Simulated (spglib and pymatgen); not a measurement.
**Eu(ZnAs)2: one structure**

An unreduced description of a crystal follows.

```
CELL_PARAMETERS angstrom
      0.51465     3.78424     9.42049
      2.85969    -0.79526     2.98139
     -2.85742     9.00024    -3.76321
ATOMIC_POSITIONS crystal
  As 0.90961 0.58140 0.87016
  As 0.40961 0.58140 0.37016
  As 0.30932 0.58140 0.93655
  As 0.80932 0.58140 0.43655
  Eu 0.60947 0.58140 0.90335
  Eu 0.10947 0.58140 0.40335
  Zn 0.62655 0.58140 0.25378
  Zn 0.59238 0.58140 0.55293
  Zn 0.12655 0.58140 0.75378
  Zn 0.09238 0.58140 0.05293
```

Question: What is the symmetry of this crystal? Give space group, standard cell and sites.

Answer: Trigonal, point group -3m, Pearson symbol hP5; the primitive cell holds 5 atoms. Sites, in one of the equivalent choices of origin:

Space group P-3m1 (No. 164); a = 4.2070 Å, b = 4.2070 Å, c = 7.0876 Å, α = 90.00°, β = 90.00°, γ = 120.00°

```tsv
atom	site	symmetry	x	y	z
Eu	1a	-3m.	0.0000	0.0000	0.0000
Zn	2d	3m.	0.6667	0.3333	0.3675
As	2d	3m.	0.3333	0.6667	0.2670
```

Coordinates from mp-1017559 of the Materials Project (computed, not measured). By spglib and pymatgen, symprec 0.01 Å.
